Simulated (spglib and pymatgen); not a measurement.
Space group P6₃/mmc (No. 194); a = b = 2.7626 Å, c = 9.1184 Å, α = β = 90.00°, γ = 120.00°

```
atom  site  symmetry       x       y       z
----  ----  --------  ------  ------  ------
Pd      2a      -3m.  0.0000  0.0000  0.0000
Pd      2c      -6m2  0.3333  0.6667  0.2500
```

Problem. Do the factor-group analysis of the Γ-point phonons.

Solution. Point group 6/mmm, 4 atoms in the primitive cell, 12 modes. Γ = B1g + E2g + 2A2u + B2u + 2E1u + E2u. Acoustic: A2u + E1u. IR active: A2u + E1u. Raman active: E2g. Silent: B1g + B2u + E2u. (Labels as in phonopy's character tables, standard setting.)

Structure: Materials Project mp-1186427, relaxed with DFT. Worked out with spglib and pymatgen to 0.01 Å.
